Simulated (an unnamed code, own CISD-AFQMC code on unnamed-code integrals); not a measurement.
CHNS, SMILES `N#CS` (charge 0, multiplicity 1).

Cartesian coordinates (Å):
SMILES: N#CS
```xyz
4

N      1.7627    -0.2697     0.0053
C      0.6629     0.0814     0.0018
S     -0.9134     0.6972    -0.0034
H     -1.5122    -0.5089    -0.0038
```
Charge 0, multiplicity 1.

Frozen-core correlation energies in cc-pVDZ at a geometry from B3LYP-D3(BJ)/def2-TZVP, on an HF energy of -490.41426 Ha (<S^2> = 0.00). Wave-function levels are from the unnamed code, the walk from an own CISD-AFQMC code on the unnamed code integrals (time step 0.005/Ha, trial state from CCSD amplitudes, largest double 0.06).

```
level     correlation energy (mHa)
--------  ------------------------
MP2                         -412.6
CCSD                        -431.7
CCSD(T)                     -448.9
CCSDT(Q)                    -451.3
```

Task: What correlation energy does phaseless AFQMC give, and where does it lie among these levels?

Result: -450.9 ± 0.4 mHa (one standard error). AFQMC minus each level: MP2 -38.3 mHa, CCSD -19.2 mHa, CCSD(T) -1.9 mHa, CCSDT(Q) +0.4 mHa.
